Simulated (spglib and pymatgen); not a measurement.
Ca$_{2}$As structure problem

Given:

```cif
data_As2Ca4
_chemical_formula_sum 'Ca4 As2'
_space_group_name_H-M_alt 'P 1'
_space_group_IT_number 1
_cell_length_a 8.53679
_cell_length_b 8.53679
_cell_length_c 8.53679
_cell_angle_alpha 149.003
_cell_angle_beta 149.003
_cell_angle_gamma 44.407
loop_
_space_group_symop_operation_xyz
  'x, y, z'
loop_
_atom_site_label
_atom_site_type_symbol
_atom_site_fract_x
_atom_site_fract_y
_atom_site_fract_z
_atom_site_occupancy
Ca1 Ca 0.00000 0.50000 0.50000 1
Ca2 Ca 0.50000 0.00000 0.50000 1
Ca3 Ca 0.32079 0.32079 0.00000 1
Ca4 Ca 0.67921 0.67921 0.00000 1
As1 As 0.13426 0.13426 0.00000 1
As2 As 0.86574 0.86574 0.00000 1
```

Task: Determine the space group and list the independent atoms.

Result: Tetragonal, point group 4/mmm, Pearson symbol tI12; the primitive cell holds 6 atoms. Sites, in one of the equivalent choices of origin:

Space group I4/mmm (No. 139); a = b = 4.5623 Å, c = 15.8075 Å, α = β = γ = 90.00°

| atom | site | symmetry | x | y | z |
|---|---|---|---|---|---|
| Ca | 4c | mmm. | 0.0000 | 0.5000 | 0.0000 |
| Ca | 4e | 4mm | 0.0000 | 0.0000 | 0.3208 |
| As | 4e | 4mm | 0.0000 | 0.0000 | 0.1343 |

Coordinates from mp-10106 of the Materials Project (computed, not measured). Analysis: spglib and pymatgen, 0.01 Å.
